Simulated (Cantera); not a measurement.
Standard-state values (1 bar) from the NASA 1993 polynomials, evaluated with Cantera. Values are per mole of reaction as written; species without (g) are pure solids or liquids, kept so even where they would boil at 1 bar.

6 LiCl + NF3(g) = 3 LiF + Li3N + 6 Cl(g)

```csv
T (K),ΔH° (kJ),ΔS° (J/K),ΔG° (kJ),log10 K
400,1292.8,541.8,1076.1,-140.52
450,1292.5,541.0,1049.0,-121.77
500,1292.2,540.3,1022.0,-106.77
550,1291.8,539.6,995.0,-94.50
600,1291.5,539.0,968.1,-84.27
650,1291.1,538.4,941.1,-75.63
700,1290.7,537.8,914.2,-68.22
750,___,___,___,___
800,___,___,___,___
```

Question: Some entries are withheld; supply them.

Answer: 
- 750, ΔH° (kJ): 1290.2
- 750, ΔS° (J/K): 537.1
- 750, ΔG° (kJ): 887.3
- 750, log10 K: -61.80
- 800, ΔH° (kJ): 1289.7
- 800, ΔS° (J/K): 536.5
- 800, ΔG° (kJ): 860.5
- 800, log10 K: -56.18
